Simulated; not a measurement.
A self-consistent single point of CdS (P3m1, 4 atoms in the cell) with the unnamed code.

Method of the run: PBEsol, PAW files made with PBE (plane waves; the unnamed code).

The change in words: lattice scaled by 0.98; kpoints.mp_grid.grid: 7 7 4 → 11 11 6. Reference geometry:
```
CELL_PARAMETERS angstrom
      2.07621    -3.59610     0.00000
      2.07621     3.59610     0.00000
      0.00000     0.00000     6.74016
ATOMIC_POSITIONS crystal
  Cd 0.66667 0.33333 0.50742
  Cd 0.33333 0.66667 0.00000
  S  0.66667 0.33333 0.87700
  S  0.33333 0.66667 0.37700
```

Reference input (self-consistent single point, DFT, PBEsol, plane waves, PAW files made with PBE): basis.ecutwfc = 420 eV; kpoints.mp_grid.grid = 7 7 4; hamiltonian.xc = pbesol; hamiltonian.pseudopotentials = {kind: paw} (the program's default PAW files); scf.occupations.method = fermi_dirac; scf.occupations.width = 0.02 eV. This run's input differs from it in these lines:

Input for the unnamed code:
```diff
@@ -2,5 +2,5 @@
   lattice:
-    - [2.07621000, -3.59610100, 0.00000000]
-    - [2.07621000, 3.59610100, 0.00000000]
-    - [0.00000000, 0.00000000, 6.74016000]
+    - [2.03468600, -3.52417900, 0.00000000]
+    - [2.03468600, 3.52417900, 0.00000000]
+    - [0.00000000, 0.00000000, 6.60535700]
   atoms:
@@ -13,3 +13,3 @@
 kpoints:
-  mp_grid: { grid: [7, 7, 4] }
+  mp_grid: { grid: [11, 11, 6] }
 hamiltonian:
```

Log, with long lists cut:

```
SCF iter   1: F=—  HF=-18140.657681 eV  |F-HF|=—  |Δ(HF+E_count)|=         —  Δρ=2.57e-2  dr2=5.06e-1  ethr=3.10e-3  ⟨swp⟩=7.6  Hψ=12309  notcnv=0
all-band conjugate gradients solve this SCF's bands
preconditioner: auto → Resta (q_TF=auto, 2.469 Å⁻¹)
SCF iter   2: F=—  HF=-18140.554913 eV  |F-HF|=—  |Δ(HF+E_count)|=   1.03e-1  Δρ=1.32e-2  dr2=1.34e-1  ethr=9.72e-4  ⟨swp⟩=3.0  Hψ=5064  notcnv=0  defer=143
   [... lines left out ...]
SCF iter   5: F=—  HF=-18140.539889 eV  |F-HF|=—  |Δ(HF+E_count)|=   8.92e-4  Δρ=3.66e-4  dr2=1.84e-4  ethr=1.99e-6  ⟨swp⟩=2.9  Hψ=4239  notcnv=0  defer=143
SCF iter   6: F=—  HF=-18140.540160 eV  |F-HF|=—  |Δ(HF+E_count)|=   2.71e-4  Δρ=7.84e-5  dr2=5.66e-6  ethr=3.55e-7  ⟨swp⟩=2.0  Hψ=4267  notcnv=0  defer=143
SCF iter   7: F=—  HF=-18140.540214 eV  |F-HF|=—  |Δ(HF+E_count)|=   5.43e-5  Δρ=1.43e-5  dr2=3.09e-7  ethr=1.09e-8  ⟨swp⟩=2.0  Hψ=4114  notcnv=0  defer=143
SCF iter   8: F=-18140.540215 eV  HF=-18140.540215 eV  |F-HF|=2.40e-8  |Δ(HF+E_count)|=   4.65e-7  Δρ=5.34e-6  dr2=3.87e-8  ethr=1.92e-10  ⟨swp⟩=10.7  Hψ=13262  notcnv=0
SCF 1 converged in 8 iterations: F = -18140.540215 eV  dr2 = 3.87e-8
Free energy (F): -18140.540215 eV
Internal energy: -18140.540215 eV  (E = F + TS)
E sigma→0 (E₀):  -18140.540215 eV
Fermi energy:    8.077772 eV
--- Forces (eV/Å), atoms counted from 1 ---
  atom   1  Cd    -0.00000000    -0.00000000    -0.39750129
  atom   2  Cd     0.00000000     0.00000000     0.08288120
  atom   3  S     -0.00000000    -0.00000000     0.25374837
  atom   4  S      0.00000000     0.00000000     0.06085296
--- Stress (GPa, compression-positive) ---
        2.430050       0.000000       0.000000
        0.000000       2.430050       0.000000
        0.000000       0.000000       3.858133
  P = ⅓ Tr σ = 2.9061 GPa (29.061 kbar)
  The stress holds the Pulay correction. Without it, at fixed plane waves, as pw.x and ABINIT print it: P = 2.8832 GPa
```

The run converged in 8 iterations. Against the reference run the free energy rises by 7.4 meV/atom, the pressure goes from -1.03 to 2.91 GPa, the largest force goes from 0.339 to 0.398 eV/Å and the gap on the mesh goes from 1.041 to 1.176 eV.

The starting cell has typed, rounded lattice constants, without a prior relaxation at this level. Its lattice was rescaled by up to half a per cent. One atom was moved a little off its site on purpose. For this run, on top of that: lattice scaled by 0.98. The unnamed code's pressure includes its estimate of the finite-basis (Pulay) stress.
